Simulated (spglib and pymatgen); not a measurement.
A powder of NaErF4 is tetragonal.

Simulated powder pattern, Mo Kα, λ = 0.71073 Å (kinematic, ideal powder, no thermal factors, no anomalous dispersion; the 18 strongest lines at most, above 1 %, up to 2θ = 45°):

```csv
2θ (°),I/Imax (%)
8.54,83
13.28,100
13.90,23
15.27,12
17.52,26
20.71,20
20.88,8.2
21.66,26
21.83,52
25.49,35
25.78,17
25.97,10
27.99,9.5
30.82,8.3
33.91,14
38.08,15
38.38,7.6
40.41,7.9
```

Task: Assign Miller indices and find the cell.

Result: Centring I, a = b = 5.350 Å, c = 10.539 Å, α = β = γ = 90.00°. Lines: 8.54° (101), 13.28° (112), 13.90° (103), 15.27° (200), 17.52° (211), 20.71° (213), 20.88° (105), 21.66° (220), 21.83° (204), 25.49° (312), 25.78° (116), 25.97° (215), 27.99° (321), 30.82° (400), 33.91° (316), 38.08° (424), 38.38° (228), 40.41° (512). The structure behind the pattern has space group I4₁/amd, origin choice 1 (No. 141); the lines alone need not fix it.

Structure: Materials Project mp-674459, relaxed with DFT. (spglib and pymatgen; tolerance 0.01 Å.)
